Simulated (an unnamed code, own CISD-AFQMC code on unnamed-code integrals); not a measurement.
H2OSi, SMILES `O[SiH]` (excited triplet; H–O–Si–H torsion 98°) (charge 0, multiplicity 3). This triplet is an excited state, 1.74 eV above the relaxed singlet at the level composite: frozen-core CCSD(T) with HF/cc-pVQZ and the correlation energy extrapolated as X^-3 from cc-pVTZ and cc-pVQZ, plus phaseless AFQMC minus CCSD(T) in cc-pVTZ // PBE0-D3(BJ)/def2-TZVP (unnamed code).

Cartesian coordinates (Å):
```xyz
4

O     -0.8724    -0.1179     0.3856
Si     0.6101     0.5782     0.1535
H     -1.4723    -0.1063    -0.3636
H      1.7347    -0.3539    -0.1754
```
Charge 0, spin multiplicity 3.

Frozen-core correlation energies in cc-pVDZ at a geometry from PBE0-D3(BJ)/def2-TZVP, on an HF energy of -364.90746 Ha (<S^2> = 2.01). Wave-function levels are from the unnamed code, the walk from an own CISD-AFQMC code on the unnamed code integrals (time step 0.005/Ha, trial state from CCSD amplitudes, largest double 0.03).

| level | correlation energy (mHa) |
|---|---|
| MP2 | -254.5 |
| CCSD | -273.8 |
| CCSD(T) | -279.9 |
| CCSDT(Q) | -281.4 |

Problem. What correlation energy does phaseless AFQMC give, and where does it lie among these levels?

Solution. -281.2 ± 0.4 mHa (one standard error). AFQMC minus each level: MP2 -26.7 mHa, CCSD -7.4 mHa, CCSD(T) -1.2 mHa, CCSDT(Q) +0.2 mHa.
